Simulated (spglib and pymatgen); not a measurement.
**Ba$_{2}$GdReO$_{6}$ in Fm-3m**

```cif
data_Ba8Gd4O24Re4
_chemical_formula_sum 'Ba8 Gd4 Re4 O24'
_space_group_name_H-M_alt 'Fm-3m'
_space_group_IT_number 225
_space_group_name_Hall '-F 4 2 3'
_cell_length_a 8.51763
_cell_length_b 8.51763
_cell_length_c 8.51763
_cell_angle_alpha 90.000
_cell_angle_beta 90.000
_cell_angle_gamma 90.000
loop_
_atom_site_label
_atom_site_type_symbol
_atom_site_symmetry_multiplicity
_atom_site_Wyckoff_symbol
_atom_site_fract_x
_atom_site_fract_y
_atom_site_fract_z
_atom_site_occupancy
Ba1 Ba 8 c 0.25000 0.25000 0.25000 1
Gd1 Gd 4 b 0.50000 0.50000 0.50000 1
Re1 Re 4 a 0.00000 0.00000 0.00000 1
O1 O 24 e 0.00000 0.00000 0.23295 1
```

Q: Do the factor-group analysis of the Γ-point phonons.

A: Point group m-3m, 10 atoms in the primitive cell, 30 modes. Γ = A1g + Eg + T1g + 2T2g + 5T1u + T2u. Acoustic: T1u. IR active: 4T1u. Raman active: A1g + Eg + 2T2g. Silent: T1g + T2u. (Labels as in phonopy's character tables, standard setting.)

Q: Can this crystal be polar, piezoelectric or chiral, and how many independent tensor components has it?

A: 
| Quantity | Value |
|---|---|
| Point group | m-3m |
| Centre of inversion | yes |
| Chiral (Sohncke) group | no |
| Spontaneous polarisation | forbidden |
| Dielectric tensor | 1 independent; non-zero ε11, ε22, ε33 |
| Piezoelectric tensor | all zero |
| Elastic tensor | 3 independent; non-zero C11, C12, C13, C22, C23, C33, C44, C55, C66 |

(Cartesian frame: a along x, b in the xy plane; Voigt indices.)

Structure: Materials Project mp-1207285, relaxed with DFT. Analysis: spglib and pymatgen, 0.01 Å.
